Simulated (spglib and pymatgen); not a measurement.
## HoB2Rh2C in I4/mmm

```cif
data_C2B4Ho2Rh4
_chemical_formula_sum 'Ho2 B4 Rh4 C2'
_space_group_name_H-M_alt 'I4/mmm'
_space_group_IT_number 139
_space_group_name_Hall '-I 4 2'
_cell_length_a 3.80619
_cell_length_b 3.80619
_cell_length_c 10.27950
_cell_angle_alpha 90.000
_cell_angle_beta 90.000
_cell_angle_gamma 90.000
loop_
_atom_site_label
_atom_site_type_symbol
_atom_site_symmetry_multiplicity
_atom_site_Wyckoff_symbol
_atom_site_fract_x
_atom_site_fract_y
_atom_site_fract_z
_atom_site_occupancy
Ho1 Ho 2 a 0.00000 0.00000 0.00000 1
B1 B 4 e 0.00000 0.00000 0.35479 1
Rh1 Rh 4 d 0.00000 0.50000 0.25000 1
C1 C 2 b 0.00000 0.00000 0.50000 1
```

Task: What layers does a cut along (101) meet, and what is the surface unit cell?

Result: Surface mesh 3.806 Å × 5.802 Å, angle 109.1°, area 20.86 Å². The stacking repeats (up to a lateral shift) every 3.569 Å. Layers (atoms within 0.1 Å grouped), per mesh:

```json
[
 {"layer": "1", "height (Å)": "0.00", "atoms": "Ho", "gap to next (Å)": "0.89"},
 {"layer": "2", "height (Å)": "0.89", "atoms": "Rh", "gap to next (Å)": "0.37"},
 {"layer": "3", "height (Å)": "1.27", "atoms": "B", "gap to next (Å)": "0.52"},
 {"layer": "4", "height (Å)": "1.78", "atoms": "C", "gap to next (Å)": "0.52"},
 {"layer": "5", "height (Å)": "2.30", "atoms": "B", "gap to next (Å)": "0.37"},
 {"layer": "6", "height (Å)": "2.68", "atoms": "Rh", "gap to next (Å)": "0.89"}
]
```

Coordinates from mp-567969 of the Materials Project (computed, not measured). Worked out with spglib and pymatgen to 0.01 Å.
